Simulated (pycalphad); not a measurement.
An equivalent pycalphad script:

```python
from pycalphad import Database, equilibrium, calculate, variables as v
import numpy as np
db = Database('COST507.tdb')
comps = ['SN', 'ZR', 'VA']
phases = ['BCC_A2', 'BCT_A5', 'HCP_A3', 'LIQUID', 'OMEGA', 'SN2ZR', 'SN3ZR5', 'SNZR4']
eq = equilibrium(db, comps, phases, {v.X('ZR'): 0.461, v.T: np.arange(2000, 499, -40), v.P: 101325, v.N: 1}, output=['HM', 'SM'])
```

CALPHAD calculation (pycalphad, COST 507 light-alloy database (1999)), 1 atm. The data set is of 1999 and partly superseded. Amounts are mole fractions of atoms. Kinetics are ignored, which matters at the lower temperatures.

Results at three of the temperatures:

```
T = 1680.00 K, P = 101325 Pa, N = 1 mol of atoms
G = -193050 J/mol, H = -5282 J/mol, S = 111.77 J/(mol K)  (SER reference)
chemical potentials (J/mol): Sn -158187, Zr -233811
phase             fraction      x(Sn)      x(Zr)
LIQUID              0.5012     0.7022     0.2978
SN3ZR5              0.4988     0.3750     0.6250
```

```
T = 840.00 K, P = 101325 Pa, N = 1 mol of atoms
G = -122430 J/mol, H = -66864 J/mol, S = 66.15 J/(mol K)  (SER reference)
chemical potentials (J/mol): Sn -93544, Zr -156203
phase             fraction      x(Sn)      x(Zr)
SN2ZR               0.5623     0.6667     0.3333
SN3ZR5              0.4377     0.3750     0.6250
```

```
T = 600.00 K, P = 101325 Pa, N = 1 mol of atoms
G = -107696 J/mol, H = -74004 J/mol, S = 56.15 J/(mol K)  (SER reference)
chemical potentials (J/mol): Sn -83825, Zr -135606
phase             fraction      x(Sn)      x(Zr)
SN2ZR               0.5623     0.6667     0.3333
SN3ZR5              0.4377     0.3750     0.6250
```

Changes of the phase set, refined by bisection:

| T (K) | phases above | phases below |
|---|---|---|
| 1433.3 | LIQUID + SN3ZR5 | SN2ZR + SN3ZR5 |

Database names, with the compositions (at.%) that they take in these runs: SN3ZR5: Zr 62 Sn 38; SN2ZR: Sn 67 Zr 33.
